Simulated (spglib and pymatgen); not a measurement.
Film: Pm3Ge, Pm-3m (No. 221), a = b = c = 4.7611 Å, α = β = γ = 90.00°.

Substrate: SrTiO3, Pm-3m (No. 221), a = b = c = 3.9127 Å, α = β = γ = 90.00°; face (110).

Q: How well do low-index faces of Pm3Ge match SrTiO3 (110)? Give a small common cell within about 3 % in length and 1 % in angle.

A: This is not unique; one that fits is lattice matching after Zur and McGill, cells up to 250 Å², about 3 % in length and 1 % in angle, strain as put on the film; geometry alone, chemistry at the interface ignored.

| film face | film meshes | substrate meshes | area (Å²) | side 1 (Å) | side 2 (Å) | angle (°) | strain 1 (%) | strain 2 (%) |
|---|---|---|---|---|---|---|---|---|
| (001) | none | – | – | – | – | – | – | – |
| (110) | 2 | 3 | 65.0 | 6.78 | 9.58 | 90.0 | +0.6 | +0.6 |
| (111) | none | – | – | – | – | – | – | – |
| (211) | none | – | – | – | – | – | – | – |

SrTiO3: Coordinates from mp-5229 of the Materials Project (computed, not measured).

Structure: Materials Project mp-862731, relaxed with DFT. Analysis: spglib and pymatgen, 0.01 Å.
